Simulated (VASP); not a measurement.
# Dynamics of MoS2 at finite temperature, part 3 of 4

Aim: follow MoS2 in time and read averages from the run. The start is a cell from a database of measured crystal structures.

VASP 6.6.1; PBE, no spin polarisation; plane waves and PAW (Mo, S).

So far. Step 2 (Relax the host): An edge changed by 8 % against the database cell. Without a dispersion term, weakly bound directions of a crystal swell by this much or more. Step 3 (Relax the host again, on a new basis): The run ended after 20 ionic steps, 0.002 eV below its first step, once forces and stress met EDIFFG = -0.02.

## (4) Molecular dynamics

System of this step: MoS2. The structure is trigonal, space group R3m (No. 160). The conventional cell has a = 3.184 Å, b = 3.184 Å, c = 20.505 Å, α = 90.00°, β = 90.00°, γ = 120.00°. Nearest to Mo lie 6 S at 2.41 Å. S has 3 Mo at 2.41 Å nearest. Nearest to S lie 3 Mo at 2.41 Å. Farther neighbours and most contacts between anions are not listed.

Few k-points, a looser threshold and, at fixed cell, a modest cutoff make many steps affordable, at some cost in the accuracy of forces and more in that of pressure. The electronic smearing is set to the highest ionic temperature of the stage, and to no less than 300 K.

INCAR

```
SYSTEM = MoS2
PREC = Normal
ENCUT = 220
EDIFF = 1E-04
NELM = 120
ISMEAR = -1
SIGMA = 0.0603
LREAL = Auto
ALGO = VeryFast
GGA = PE
NBANDS = 136
LASPH = .TRUE.
LWAVE = .FALSE.
LCHARG = .FALSE.
NCORE = 4
IBRION = 0
NSW = 200
POTIM = 2
TEBEG = 700
TEEND = 700
ISYM = 0
ISIF = 2
NELMIN = 4
MAXMIX = 40
NBLOCK = 1
RANDOM_SEED = 816308 0 0
NWRITE = 1
MDALGO = 1
ANDERSEN_PROB = 0.1
```

POSCAR

```
MoS2
1.0
    1.5919225380      2.7572907177     20.5054141416
   -3.1838450760      1.8381938118     13.6702760944
    0.0000000000     -5.5145814351     20.5054141416
Mo S
12 24
Direct
    0.0000582678      0.0000291339      0.0000388452
    0.0000582678      0.0000291339      0.3333721785
    0.0000582678      0.0000291339      0.6667055119
    0.0000582678      0.5000291339      0.0000388452
    0.0000582678      0.5000291339      0.3333721785
    0.0000582678      0.5000291339      0.6667055119
    0.5000582678      0.2500291339      0.0000388452
    0.5000582678      0.2500291339      0.3333721785
    0.5000582678      0.2500291339      0.6667055119
    0.5000582678      0.7500291339      0.0000388452
    0.5000582678      0.7500291339      0.3333721785
    0.5000582678      0.7500291339      0.6667055119
    0.2048294607      0.1024147303      0.1365529738
    0.2048294607      0.1024147303      0.4698863071
    0.2048294606      0.1024147303      0.8032196404
    0.2048294607      0.6024147303      0.1365529738
    0.2048294606      0.6024147303      0.4698863071
    0.2048294606      0.6024147303      0.8032196404
    0.7048294606      0.3524147303      0.1365529738
    0.7048294606      0.3524147303      0.4698863071
    0.7048294606      0.3524147303      0.8032196404
    0.7048294606      0.8524147303      0.1365529738
    0.7048294606      0.8524147303      0.4698863071
    0.7048294607      0.8524147303      0.8032196404
    0.1286122716      0.0643061358      0.0857415144
    0.1286122715      0.0643061358      0.4190748477
    0.1286122716      0.0643061358      0.7524081810
    0.1286122716      0.5643061358      0.0857415144
    0.1286122715      0.5643061358      0.4190748477
    0.1286122716      0.5643061358      0.7524081810
    0.6286122716      0.3143061358      0.0857415144
    0.6286122716      0.3143061358      0.4190748477
    0.6286122716      0.3143061358      0.7524081810
    0.6286122716      0.8143061358      0.0857415144
    0.6286122716      0.8143061358      0.4190748477
    0.6286122716      0.8143061358      0.7524081810
```

KPOINTS

```
Automatic mesh
0
Gamma
1 1 1
0 0 0
```

The projector-augmented-wave data sets are Mo and S (PBE family, release 64).

On the command line:

```
$ mpirun -np 4 vasp_gam
```

The program printed:

```text
[banner, memory and clock lines left out]
running    4 mpi-ranks, on    1 nodes
 distrk:  each k-point on    4 cores,    1 groups
 distr:  one band on    4 cores,    1 groups

 POSCAR found type information on POSCAR MoS
 POSCAR found :  2 types and      36 ions
 LDA part: xc-table for (Slater+PW92), standard interpolation
 POSCAR, INCAR and KPOINTS ok, starting setup
 FFT: planning ... GRIDC
 FFT: planning ... GRID_SOFT
 FFT: planning ... GRID
 WAVECAR not read
 prediction of wavefunctions initialized - no I/O
 entering main loop
       N       E                     dE             d eps       ncg     rms          rms(c)
RMM:   1     0.208420396992E+04    0.20842E+04   -0.49173E+04   136   0.629E+02
RMM:   2     0.578111224648E+03   -0.15061E+04   -0.15607E+04   136   0.207E+02
RMM:   3     0.145686973509E+03   -0.43242E+03   -0.49916E+03   136   0.122E+02
RMM:   4    -0.637152930026E+02   -0.20940E+03   -0.18798E+03   136   0.857E+01
RMM:   5    -0.163495372226E+03   -0.99780E+02   -0.90997E+02   136   0.537E+01
RMM:   6    -0.220153167877E+03   -0.56658E+02   -0.48516E+02   136   0.402E+01
RMM:   7    -0.248738041185E+03   -0.28585E+02   -0.26681E+02   136   0.266E+01
RMM:   8    -0.263822579263E+03   -0.15085E+02   -0.14206E+02   136   0.197E+01
RMM:   9    -0.279369133149E+03   -0.15547E+02   -0.15407E+02   336   0.132E+01
RMM:  10    -0.280362968976E+03   -0.99384E+00   -0.16822E+01   347   0.405E+00
RMM:  11    -0.280446803369E+03   -0.83834E-01   -0.10091E+00   337   0.117E+00
RMM:  12    -0.280467487659E+03   -0.20684E-01   -0.21452E-01   345   0.454E-01    0.921E+01
RMM:  13    -0.266896386326E+03    0.13571E+02   -0.13068E+02   487   0.165E+01    0.391E+01
RMM:  14    -0.263690552966E+03    0.32058E+01   -0.43261E+01   465   0.852E+00    0.238E+01
RMM:  15    -0.261680801064E+03    0.20098E+01   -0.82969E+00   407   0.457E+00    0.200E+00
RMM:  16    -0.261669023204E+03    0.11778E-01   -0.40987E-01   292   0.110E+00    0.137E+00
RMM:  17    -0.261644129581E+03    0.24894E-01   -0.70289E-02   275   0.578E-01    0.517E-01
RMM:  18    -0.261646404524E+03   -0.22749E-02   -0.34453E-02   294   0.339E-01    0.267E-01
RMM:  19    -0.261647311477E+03   -0.90695E-03   -0.93403E-03   320   0.170E-01    0.256E-01
RMM:  20    -0.261647329185E+03   -0.17708E-04   -0.26074E-03   303   0.911E-02    0.125E-01
RMM:  21    -0.261647460889E+03   -0.13170E-03   -0.99348E-04   271   0.529E-02    0.555E-02
RMM:  22    -0.261647483216E+03   -0.22327E-04   -0.17299E-04   168   0.256E-02
      1 T=   700. E= -.25848059E+03 F= -.26164748E+03 E0= -.26164748E+03  EK= 0.31669E+01 SP= 0.00E+00 SK= 0.00E+00
 bond charge predicted
       N       E                     dE             d eps       ncg     rms          rms(c)
RMM:   1    -0.261516527661E+03    0.13093E+00   -0.72983E+00   272   0.550E+00    0.146E+00
RMM:   2    -0.261587865871E+03   -0.71338E-01   -0.91535E-01   272   0.229E+00    0.519E-01
RMM:   3    -0.261604735828E+03   -0.16870E-01   -0.18288E-01   292   0.864E-01    0.659E-01
RMM:   4    -0.261606724710E+03   -0.19889E-02   -0.41930E-02   319   0.392E-01    0.597E-01
RMM:   5    -0.261602986580E+03    0.37381E-02   -0.15954E-02   272   0.229E-01    0.216E-01
RMM:   6    -0.261605773950E+03   -0.27874E-02   -0.16605E-02   272   0.220E-01    0.264E-01
RMM:   7    -0.261604454619E+03    0.13193E-02   -0.15901E-03   271   0.102E-01    0.190E-01
RMM:   8    -0.261603193705E+03    0.12609E-02   -0.27558E-03   271   0.872E-02    0.761E-02
RMM:   9    -0.261603132455E+03    0.61250E-04   -0.15857E-03   270   0.699E-02    0.251E-02
RMM:  10    -0.261603150593E+03   -0.18138E-04   -0.21830E-04   176   0.309E-02
      2 T=   585. E= -.25895648E+03 F= -.26160315E+03 E0= -.26160315E+03  EK= 0.26467E+01 SP= 0.00E+00 SK= 0.00E+00
[... from here on, the cycles between the ionic steps are left out ...]
      4 T=   569. E= -.25877771E+03 F= -.26135412E+03 E0= -.26135412E+03  EK= 0.25764E+01 SP= 0.00E+00 SK= 0.00E+00
      7 T=   502. E= -.25837496E+03 F= -.26064832E+03 E0= -.26064832E+03  EK= 0.22734E+01 SP= 0.00E+00 SK= 0.00E+00
     10 T=   471. E= -.25769540E+03 F= -.25982448E+03 E0= -.25982448E+03  EK= 0.21291E+01 SP= 0.00E+00 SK= 0.00E+00
     13 T=   378. E= -.25750257E+03 F= -.25921069E+03 E0= -.25921069E+03  EK= 0.17081E+01 SP= 0.00E+00 SK= 0.00E+00
     16 T=   431. E= -.25695688E+03 F= -.25890750E+03 E0= -.25890750E+03  EK= 0.19506E+01 SP= 0.00E+00 SK= 0.00E+00
     19 T=   430. E= -.25682454E+03 F= -.25876827E+03 E0= -.25876827E+03  EK= 0.19437E+01 SP= 0.00E+00 SK= 0.00E+00
     22 T=   496. E= -.25651264E+03 F= -.25875730E+03 E0= -.25875730E+03  EK= 0.22447E+01 SP= 0.00E+00 SK= 0.00E+00
     25 T=   505. E= -.25661317E+03 F= -.25889780E+03 E0= -.25889780E+03  EK= 0.22846E+01 SP= 0.00E+00 SK= 0.00E+00
     28 T=   584. E= -.25646940E+03 F= -.25911253E+03 E0= -.25911253E+03  EK= 0.26431E+01 SP= 0.00E+00 SK= 0.00E+00
     31 T=   687. E= -.25610640E+03 F= -.25921591E+03 E0= -.25921591E+03  EK= 0.31095E+01 SP= 0.00E+00 SK= 0.00E+00
     34 T=   588. E= -.25641626E+03 F= -.25907787E+03 E0= -.25907787E+03  EK= 0.26616E+01 SP= 0.00E+00 SK= 0.00E+00
     37 T=   504. E= -.25631016E+03 F= -.25859168E+03 E0= -.25859168E+03  EK= 0.22815E+01 SP= 0.00E+00 SK= 0.00E+00
     40 T=   558. E= -.25602788E+03 F= -.25855293E+03 E0= -.25855293E+03  EK= 0.25250E+01 SP= 0.00E+00 SK= 0.00E+00
     43 T=   623. E= -.25591608E+03 F= -.25873318E+03 E0= -.25873318E+03  EK= 0.28171E+01 SP= 0.00E+00 SK= 0.00E+00
     46 T=   708. E= -.25557577E+03 F= -.25878070E+03 E0= -.25878070E+03  EK= 0.32049E+01 SP= 0.00E+00 SK= 0.00E+00
     49 T=   645. E= -.25588683E+03 F= -.25880436E+03 E0= -.25880436E+03  EK= 0.29175E+01 SP= 0.00E+00 SK= 0.00E+00
     52 T=   704. E= -.25564628E+03 F= -.25883188E+03 E0= -.25883188E+03  EK= 0.31856E+01 SP= 0.00E+00 SK= 0.00E+00
     55 T=   700. E= -.25565470E+03 F= -.25882324E+03 E0= -.25882324E+03  EK= 0.31685E+01 SP= 0.00E+00 SK= 0.00E+00
     58 T=   634. E= -.25590895E+03 F= -.25877543E+03 E0= -.25877543E+03  EK= 0.28665E+01 SP= 0.00E+00 SK= 0.00E+00
     61 T=   633. E= -.25581561E+03 F= -.25868148E+03 E0= -.25868148E+03  EK= 0.28659E+01 SP= 0.00E+00 SK= 0.00E+00
     64 T=   590. E= -.25578218E+03 F= -.25845266E+03 E0= -.25845266E+03  EK= 0.26705E+01 SP= 0.00E+00 SK= 0.00E+00
     67 T=   507. E= -.25609552E+03 F= -.25839063E+03 E0= -.25839063E+03  EK= 0.22951E+01 SP= 0.00E+00 SK= 0.00E+00
     70 T=   519. E= -.25607640E+03 F= -.25842562E+03 E0= -.25842562E+03  EK= 0.23492E+01 SP= 0.00E+00 SK= 0.00E+00
     73 T=   472. E= -.25630141E+03 F= -.25843796E+03 E0= -.25843796E+03  EK= 0.21365E+01 SP= 0.00E+00 SK= 0.00E+00
     76 T=   487. E= -.25635260E+03 F= -.25855445E+03 E0= -.25855444E+03  EK= 0.22019E+01 SP= 0.00E+00 SK= 0.00E+00
     79 T=   518. E= -.25627303E+03 F= -.25861433E+03 E0= -.25861433E+03  EK= 0.23413E+01 SP= 0.00E+00 SK= 0.00E+00
     82 T=   624. E= -.25569630E+03 F= -.25852054E+03 E0= -.25852054E+03  EK= 0.28242E+01 SP= 0.00E+00 SK= 0.00E+00
     85 T=   556. E= -.25576377E+03 F= -.25827854E+03 E0= -.25827853E+03  EK= 0.25148E+01 SP= 0.00E+00 SK= 0.00E+00
     88 T=   561. E= -.25558264E+03 F= -.25811986E+03 E0= -.25811986E+03  EK= 0.25372E+01 SP= 0.00E+00 SK= 0.00E+00
     91 T=   571. E= -.25547324E+03 F= -.25805784E+03 E0= -.25805784E+03  EK= 0.25846E+01 SP= 0.00E+00 SK= 0.00E+00
     94 T=   619. E= -.25542421E+03 F= -.25822386E+03 E0= -.25822386E+03  EK= 0.27996E+01 SP= 0.00E+00 SK= 0.00E+00
     97 T=   726. E= -.25516583E+03 F= -.25845254E+03 E0= -.25845254E+03  EK= 0.32867E+01 SP= 0.00E+00 SK= 0.00E+00
    100 T=   762. E= -.25482766E+03 F= -.25827679E+03 E0= -.25827679E+03  EK= 0.34491E+01 SP= 0.00E+00 SK= 0.00E+00
    103 T=   636. E= -.25510574E+03 F= -.25798146E+03 E0= -.25798146E+03  EK= 0.28757E+01 SP= 0.00E+00 SK= 0.00E+00
    106 T=   507. E= -.25533399E+03 F= -.25762685E+03 E0= -.25762685E+03  EK= 0.22929E+01 SP= 0.00E+00 SK= 0.00E+00
    109 T=   590. E= -.25502168E+03 F= -.25769141E+03 E0= -.25769141E+03  EK= 0.26697E+01 SP= 0.00E+00 SK= 0.00E+00
    112 T=   713. E= -.25493051E+03 F= -.25815445E+03 E0= -.25815445E+03  EK= 0.32239E+01 SP= 0.00E+00 SK= 0.00E+00
    115 T=   706. E= -.25537841E+03 F= -.25857050E+03 E0= -.25857050E+03  EK= 0.31921E+01 SP= 0.00E+00 SK= 0.00E+00
    118 T=   764. E= -.25524708E+03 F= -.25870332E+03 E0= -.25870331E+03  EK= 0.34562E+01 SP= 0.00E+00 SK= 0.00E+00
    121 T=   726. E= -.25548025E+03 F= -.25876569E+03 E0= -.25876569E+03  EK= 0.32854E+01 SP= 0.00E+00 SK= 0.00E+00
    124 T=   634. E= -.25558167E+03 F= -.25844843E+03 E0= -.25844843E+03  EK= 0.28668E+01 SP= 0.00E+00 SK= 0.00E+00
    127 T=   521. E= -.25583391E+03 F= -.25819207E+03 E0= -.25819207E+03  EK= 0.23582E+01 SP= 0.00E+00 SK= 0.00E+00
    130 T=   502. E= -.25592485E+03 F= -.25819775E+03 E0= -.25819775E+03  EK= 0.22729E+01 SP= 0.00E+00 SK= 0.00E+00
    133 T=   687. E= -.25532355E+03 F= -.25843177E+03 E0= -.25843177E+03  EK= 0.31082E+01 SP= 0.00E+00 SK= 0.00E+00
    136 T=   600. E= -.25583099E+03 F= -.25854356E+03 E0= -.25854356E+03  EK= 0.27126E+01 SP= 0.00E+00 SK= 0.00E+00
    139 T=   538. E= -.25604913E+03 F= -.25848479E+03 E0= -.25848478E+03  EK= 0.24357E+01 SP= 0.00E+00 SK= 0.00E+00
    142 T=   479. E= -.25621247E+03 F= -.25837793E+03 E0= -.25837793E+03  EK= 0.21655E+01 SP= 0.00E+00 SK= 0.00E+00
    145 T=   517. E= -.25607664E+03 F= -.25841620E+03 E0= -.25841620E+03  EK= 0.23396E+01 SP= 0.00E+00 SK= 0.00E+00
    148 T=   571. E= -.25578565E+03 F= -.25836725E+03 E0= -.25836724E+03  EK= 0.25816E+01 SP= 0.00E+00 SK= 0.00E+00
    151 T=   564. E= -.25573089E+03 F= -.25828350E+03 E0= -.25828350E+03  EK= 0.25526E+01 SP= 0.00E+00 SK= 0.00E+00
    154 T=   675. E= -.25540159E+03 F= -.25845384E+03 E0= -.25845384E+03  EK= 0.30522E+01 SP= 0.00E+00 SK= 0.00E+00
    157 T=   761. E= -.25513131E+03 F= -.25857486E+03 E0= -.25857486E+03  EK= 0.34436E+01 SP= 0.00E+00 SK= 0.00E+00
    160 T=   708. E= -.25514914E+03 F= -.25835006E+03 E0= -.25835006E+03  EK= 0.32009E+01 SP= 0.00E+00 SK= 0.00E+00
    163 T=   605. E= -.25544301E+03 F= -.25818166E+03 E0= -.25818165E+03  EK= 0.27386E+01 SP= 0.00E+00 SK= 0.00E+00
    166 T=   676. E= -.25528891E+03 F= -.25834854E+03 E0= -.25834854E+03  EK= 0.30596E+01 SP= 0.00E+00 SK= 0.00E+00
    169 T=   845. E= -.25491154E+03 F= -.25873312E+03 E0= -.25873312E+03  EK= 0.38216E+01 SP= 0.00E+00 SK= 0.00E+00
    172 T=   755. E= -.25553850E+03 F= -.25895297E+03 E0= -.25895297E+03  EK= 0.34145E+01 SP= 0.00E+00 SK= 0.00E+00
    175 T=   659. E= -.25595420E+03 F= -.25893527E+03 E0= -.25893527E+03  EK= 0.29811E+01 SP= 0.00E+00 SK= 0.00E+00
    178 T=   697. E= -.25582946E+03 F= -.25898458E+03 E0= -.25898458E+03  EK= 0.31551E+01 SP= 0.00E+00 SK= 0.00E+00
    181 T=   718. E= -.25572637E+03 F= -.25897244E+03 E0= -.25897244E+03  EK= 0.32461E+01 SP= 0.00E+00 SK= 0.00E+00
    184 T=   647. E= -.25592507E+03 F= -.25885273E+03 E0= -.25885273E+03  EK= 0.29277E+01 SP= 0.00E+00 SK= 0.00E+00
    187 T=   726. E= -.25535863E+03 F= -.25864541E+03 E0= -.25864541E+03  EK= 0.32868E+01 SP= 0.00E+00 SK= 0.00E+00
    190 T=   682. E= -.25531098E+03 F= -.25839542E+03 E0= -.25839542E+03  EK= 0.30844E+01 SP= 0.00E+00 SK= 0.00E+00
    193 T=   599. E= -.25551293E+03 F= -.25822409E+03 E0= -.25822409E+03  EK= 0.27112E+01 SP= 0.00E+00 SK= 0.00E+00
    196 T=   623. E= -.25541717E+03 F= -.25823447E+03 E0= -.25823447E+03  EK= 0.28173E+01 SP= 0.00E+00 SK= 0.00E+00
    199 T=   687. E= -.25533733E+03 F= -.25844586E+03 E0= -.25844585E+03  EK= 0.31085E+01 SP= 0.00E+00 SK= 0.00E+00
 bond charge predicted
 prediction of wavefunctions
       N       E                     dE             d eps       ncg     rms          rms(c)
RMM:   1    -0.258442817358E+03    0.30249E-02   -0.40910E+00   272   0.429E+00    0.103E+00
RMM:   2    -0.258475485129E+03   -0.32668E-01   -0.36639E-01   272   0.150E+00    0.537E-01
RMM:   3    -0.258479659826E+03   -0.41747E-02   -0.83028E-02   275   0.594E-01    0.512E-01
RMM:   4    -0.258480712222E+03   -0.10524E-02   -0.24473E-02   311   0.302E-01    0.454E-01
RMM:   5    -0.258478574828E+03    0.21374E-02   -0.11770E-02   272   0.191E-01    0.160E-01
RMM:   6    -0.258478912477E+03   -0.33765E-03   -0.44448E-03   277   0.127E-01    0.140E-01
RMM:   7    -0.258478505797E+03    0.40668E-03   -0.85663E-04   260   0.602E-02    0.648E-02
RMM:   8    -0.258478407116E+03    0.98681E-04   -0.83463E-04   253   0.484E-02
    200 T=   746. E= -.25510259E+03 F= -.25847841E+03 E0= -.25847841E+03  EK= 0.33758E+01 SP= 0.00E+00 SK= 0.00E+00
 bond charge predicted
 prediction of wavefunctions
 wavefunctions rotated
```

Wall time 2.1 h (4 MPI ranks of AMD EPYC 7R43, shared host); peak memory 1.6 GiB; 8.2 h of CPU time.

[end of part 3 of 4]

[Lines on the potential files, build, host, timing and source positions are cut from VASP's logs without a mark.]

[Logs are printed without paths, hosts, clocks, repeated set-up lines and the standing remarks that a program may print on its own settings, such as how far it seeks lower states.]

[Hosts, paths, dates, database ids (printed as entryN), source tags and the programs' standing remarks are cut or masked in the printed files.]

[Runs that stopped without an error message from VASP are left out.]
